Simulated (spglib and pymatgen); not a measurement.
**Ca₃LaSi₈ in P-4m2**

Space group P-4m2 (No. 115); a = 4.314 Å, b = 4.314 Å, c = 13.506 Å, α = 90.00°, β = 90.00°, γ = 90.00°

| atom | site | symmetry | x | y | z |
|---|---|---|---|---|---|
| Ca | 1d | -4m2 | 0.0000 | 0.0000 | 0.5000 |
| Ca | 2g | 2mm. | 0.0000 | 0.5000 | 0.2509 |
| La | 1b | -4m2 | 0.5000 | 0.5000 | 0.0000 |
| Si | 2e | 2mm. | 0.0000 | 0.0000 | 0.0852 |
| Si | 2f | 2mm. | 0.5000 | 0.5000 | 0.4151 |
| Si | 2g | 2mm. | 0.5000 | 0.0000 | 0.1647 |
| Si | 2g | 2mm. | 0.5000 | 0.0000 | 0.3351 |

List all atoms of the conventional cell.

12 atoms, in fractional coordinates:

| atom | x | y | z |
|---|---|---|---|
| Ca | 0.0000 | 0.0000 | 0.5000 |
| Ca | 0.0000 | 0.5000 | 0.2509 |
| Ca | 0.5000 | 0.0000 | 0.7491 |
| La | 0.5000 | 0.5000 | 0.0000 |
| Si | 0.0000 | 0.0000 | 0.0852 |
| Si | 0.0000 | 0.0000 | 0.9148 |
| Si | 0.5000 | 0.5000 | 0.4151 |
| Si | 0.5000 | 0.5000 | 0.5849 |
| Si | 0.0000 | 0.5000 | 0.8353 |
| Si | 0.5000 | 0.0000 | 0.1647 |
| Si | 0.0000 | 0.5000 | 0.6649 |
| Si | 0.5000 | 0.0000 | 0.3351 |

The structure is the DFT-relaxed one (GGA, GGA+U or r2SCAN) of Materials Project entry mp-1227663. By spglib and pymatgen, symprec 0.01 Å.
